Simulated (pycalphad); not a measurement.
An equivalent pycalphad script:

```python
from pycalphad import Database, equilibrium, calculate, variables as v
import numpy as np
db = Database('COST507.tdb')
comps = ['AL', 'MN', 'MG', 'VA']
phases = ['AL11MN4', 'AL12MN', 'AL4MN', 'AL6MN', 'AL8MN5_D810', 'ALMGMN_T', 'ALMG_BETA', 'ALMG_EPS', 'ALMG_GAMMA', 'BCC_A2', 'CBCC_A12', 'CUB_A13', 'FCC_A1', 'HCP_A3', 'LIQUID']
eq = equilibrium(db, comps, phases, {v.X('MN'): 0.0124, v.X('MG'): 0.0914, v.T: np.arange(1650, 349, -40), v.P: 101325, v.N: 1}, output=['HM', 'SM'])
```

All values are pycalphad results on the COST 507 light-alloy database (1999) (1 atm), not direct measurements. No gas phase is included, though pure Mg would boil below 1377 °C. These are 1990s assessments: newer ones move some temperatures and phases. Amounts are mole fractions of atoms. Diffusion is slow at the low end, where real alloys seldom reach equilibrium.

Results at three of the temperatures:

```
T = 1410.00 K, P = 101325 Pa, N = 1 mol of atoms
G = -80470 J/mol, H = 42484 J/mol, S = 87.20 J/(mol K)  (SER reference)
chemical potentials (J/mol): Al -76587, Mn -153595, Mg -108622
phase             fraction      x(Al)      x(Mn)      x(Mg)
LIQUID              1.0000     0.8962     0.0124     0.0914
```

```
T = 1210.00 K, P = 101325 Pa, N = 1 mol of atoms
G = -63509 J/mol, H = 36058 J/mol, S = 82.29 J/(mol K)  (SER reference)
chemical potentials (J/mol): Al -59980, Mn -133326, Mg -88638
phase             fraction      x(Al)      x(Mn)      x(Mg)
LIQUID              1.0000     0.8962     0.0124     0.0914
```

```
T = 650.00 K, P = 101325 Pa, N = 1 mol of atoms
G = -24862 J/mol, H = 8604 J/mol, S = 51.49 J/(mol K)  (SER reference)
chemical potentials (J/mol): Al -22855, Mn -112143, Mg -32696
phase             fraction      x(Al)      x(Mn)      x(Mg)
FCC_A1              0.9135     0.8999    4.1e-05     0.1001
AL6MN               0.0865     0.8571     0.1429       none
```

Changes of the phase set, refined by bisection:

```csv
T (°C),phases above,phases below
694.5,LIQUID,AL4MN + LIQUID
673.8,AL4MN + LIQUID,AL4MN + AL6MN + LIQUID
673.6,AL4MN + AL6MN + LIQUID,AL6MN + LIQUID
613.5,AL6MN + LIQUID,AL6MN + FCC_A1 + LIQUID
519.2,AL6MN + FCC_A1 + LIQUID,AL6MN + FCC_A1
347.9,AL6MN + FCC_A1,AL6MN + ALMG_BETA + FCC_A1
167 ± 1,AL6MN + ALMG_BETA + FCC_A1,AL12MN + ALMG_BETA + FCC_A1
```

Database names, with the compositions (at.%) that they take in these runs: AL6MN: Al 86 Mn 14; ALMG_BETA: Al 61 Mg 39; AL12MN: Al 92 Mn 8. FCC_A1 is fcc. An entry "none" or "no" means that the model of the phase leaves that element out.
